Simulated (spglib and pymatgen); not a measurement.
Space group R-3, hexagonal axes (No. 148); a = b = 5.6436 Å, c = 16.2010 Å, α = β = 90.00°, γ = 120.00°

```tsv
atom	site	symmetry	x	y	z
Li	6c	3.	0.0000	0.0000	0.3534
Li	18f	1	0.0160	0.3127	0.2105
Tb	3a	-3.	0.0000	0.0000	0.0000
O	18f	1	0.0158	0.3285	0.0857
```

Compute the powder pattern for Cu Kα radiation (λ = 1.54184 Å).

Simulated powder pattern, Cu Kα, λ = 1.54184 Å (kinematic, ideal powder, no thermal factors, no anomalous dispersion; the 30 strongest lines at most, above 1 %, up to 2θ = 90°):

```json
[
 {"2θ (°)": "16.41", "I/Imax (%)": "39", "hkl": "(0003)"},
 {"2θ (°)": "18.97", "I/Imax (%)": "100", "hkl": "(1 0 -1 1)"},
 {"2θ (°)": "21.23", "I/Imax (%)": "85", "hkl": "(0 1 -1 2)"},
 {"2θ (°)": "28.62", "I/Imax (%)": "34", "hkl": "(1 0 -1 4)"},
 {"2θ (°)": "31.71", "I/Imax (%)": "13", "hkl": "(1 1 -2 0)"},
 {"2θ (°)": "33.17", "I/Imax (%)": "30", "hkl": "(0 1 -1 5)+(0006)"},
 {"2θ (°)": "35.91", "I/Imax (%)": "66", "hkl": "(2 -1 -1 3)+(1 1 -2 3)"},
 {"2θ (°)": "37.21", "I/Imax (%)": "19", "hkl": "(0 2 -2 1)"},
 {"2θ (°)": "38.48", "I/Imax (%)": "16", "hkl": "(2 0 -2 2)"},
 {"2θ (°)": "43.24", "I/Imax (%)": "13", "hkl": "(0 2 -2 4)"},
 {"2θ (°)": "43.25", "I/Imax (%)": "11", "hkl": "(1 0 -1 7)"},
 {"2θ (°)": "46.55", "I/Imax (%)": "49", "hkl": "(2 -1 -1 6)+(1 1 -2 6)"},
 {"2θ (°)": "48.67", "I/Imax (%)": "9.1", "hkl": "(0 1 -1 8)"},
 {"2θ (°)": "49.67", "I/Imax (%)": "16", "hkl": "(3 -1 -2 1)+(2 1 -3 1)"},
 {"2θ (°)": "50.69", "I/Imax (%)": "16", "hkl": "(3 -2 -1 2)+(1 2 -3 2)"},
 {"2θ (°)": "54.60", "I/Imax (%)": "12", "hkl": "(2 1 -3 4)+(3 -1 -2 4)"},
 {"2θ (°)": "54.62", "I/Imax (%)": "6.5", "hkl": "(0 2 -2 7)"},
 {"2θ (°)": "56.48", "I/Imax (%)": "18", "hkl": "(3 0 -3 0)"},
 {"2θ (°)": "57.42", "I/Imax (%)": "12", "hkl": "(3 -2 -1 5)+(1 2 -3 5)"},
 {"2θ (°)": "59.24", "I/Imax (%)": "9.0", "hkl": "(3 0 -3 3)+(0 3 -3 3)"},
 {"2θ (°)": "59.26", "I/Imax (%)": "6.7", "hkl": "(2 0 -2 8)"},
 {"2θ (°)": "60.17", "I/Imax (%)": "4.8", "hkl": "(1 0 -1 10)"},
 {"2θ (°)": "61.06", "I/Imax (%)": "11", "hkl": "(1 1 -2 9)+(2 -1 -1 9)"},
 {"2θ (°)": "64.55", "I/Imax (%)": "7.5", "hkl": "(2 1 -3 7)+(3 -1 -2 7)"},
 {"2θ (°)": "68.77", "I/Imax (%)": "9.0", "hkl": "(2 2 -4 3)+(4 -2 -2 3)"},
 {"2θ (°)": "68.79", "I/Imax (%)": "7.3", "hkl": "(1 2 -3 8)+(3 -2 -1 8)"},
 {"2θ (°)": "69.60", "I/Imax (%)": "6.2", "hkl": "(1 3 -4 1)+(4 -3 -1 1)"},
 {"2θ (°)": "70.43", "I/Imax (%)": "6.6", "hkl": "(3 1 -4 2)+(4 -1 -3 2)"},
 {"2θ (°)": "76.12", "I/Imax (%)": "13", "hkl": "(2 2 -4 6)+(4 -2 -2 6)"},
 {"2θ (°)": "79.32", "I/Imax (%)": "6.6", "hkl": "(3 0 -3 9)+(0 3 -3 9)"}
]
```

The structure is the DFT-relaxed one (GGA, GGA+U or r2SCAN) of Materials Project entry mp-8425. (spglib and pymatgen; tolerance 0.01 Å.)
